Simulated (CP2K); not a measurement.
CP2K run on a (001) slab of WSi2 (cut from a parent of space group no. 139; 6 atoms in the cell): self-consistent single point.

Level of theory: PBE, GPW, DZVP-MOLOPT-SR-GTH basis, GTH-PBE potentials (GTH_POTENTIALS) (CP2K).

The change in words: vacuum of 6 angstrom (first run: 14 Å); SURFACE_DIPOLE_CORRECTION: default → T. Reference geometry:
```xyz
6
Lattice="3.2004 0.0000 0.0000 0.0000 3.2004 0.0000 0.0000 0.0000 20.4794" Properties=species:S:1:pos:R:3 pbc="T T T"
Si     1.6002     1.6002    13.4794
Si     0.0000     0.0000     7.0000
W      0.0000     0.0000    12.1913
Si     0.0000     0.0000     9.5761
Si     1.6002     1.6002    10.9032
W      1.6002     1.6002     8.2880
```

Reference input (self-consistent single point, DFT PBE, GPW, DZVP-MOLOPT-SR-GTH basis, GTH-PBE potentials (GTH_POTENTIALS)): CUTOFF = 500 Ry; REL_CUTOFF = 50 Ry; SMEAR/METHOD = GAUSSIAN; SIGMA = 0.1 eV; KPOINTS/SCHEME = MONKHORST-PACK 5 5 1; XC_FUNCTIONAL = PBE; Si/BASIS_SET = DZVP-MOLOPT-SR-GTH-q4; Si/POTENTIAL = GTH-PBE-q4; W/BASIS_SET = DZVP-MOLOPT-SR-GTH-q14; W/POTENTIAL = GTH-PBE-q14; METHOD = GPW; EPS_DEFAULT = 1e-10. This run's input differs from it in these lines:

```diff
@@ -11,2 +11,4 @@
     POTENTIAL_FILE_NAME GTH_POTENTIALS
+    SURFACE_DIPOLE_CORRECTION T
+    SURF_DIP_DIR Z
     &QS
@@ -65,3 +67,3 @@
       B 0.00000000 3.20037000 0.00000000
-      C 0.00000000 0.00000000 20.47941700
+      C 0.00000000 0.00000000 12.47940100
       PERIODIC XYZ
@@ -70,8 +72,8 @@
       SCALED
-      Si       0.50000000     0.50000000     0.65819300
-      Si       0.00000000     0.00000000     0.34180700
-      W        0.00000000     0.00000000     0.59529500
-      Si       0.00000000     0.00000000     0.46759700
-      Si       0.50000000     0.50000000     0.53239800
-      W        0.50000000     0.50000000     0.40469900
+      Si       0.50000000     0.50000000     0.75960400
+      Si       0.00000000     0.00000000     0.24039600
+      W        0.00000000     0.00000000     0.65638500
+      Si       0.00000000     0.00000000     0.44682500
+      Si       0.50000000     0.50000000     0.55316700
+      W        0.50000000     0.50000000     0.34360600
     &END COORD
```

Output, abridged:

```
 SCF WAVEFUNCTION OPTIMIZATION

  Step     Update method      Time    Convergence         Total energy    Change

 *******************************************************************************
 *   ___                                                                       *
 *  /   \                                                                      *
 * [ABORT]                                                                     *
 *  \___/       Dipole correction needs more vacuum space above the surface    *
 *    |                                                                        *
   [... lines left out ...]
 * / \                                                    surface_dipole.F:207 *
 *******************************************************************************

 ===== Routine Calling Stack =====

            9 calc_dipsurf_potential
            8 qs_ks_build_kohn_sham_matrix
            7 rebuild_ks_matrix
            6 qs_ks_update_qs_env
            5 scf_env_do_scf_inner_loop
            4 scf_env_do_scf
            3 qs_energies
            2 qs_forces
            1 CP2K
Abort(1) on node 0 (rank 0 in comm 0): application called MPI_Abort(MPI_COMM_WORLD, 1) - process 0
```

The program stopped with an error. 

The starting cell has typed, rounded lattice constants, without a prior relaxation at this level. The slab is cut from that crystal, and its faces are unrelaxed. Its lattice was rescaled by up to half a per cent. Values carry the incompleteness of an atom-centred basis.
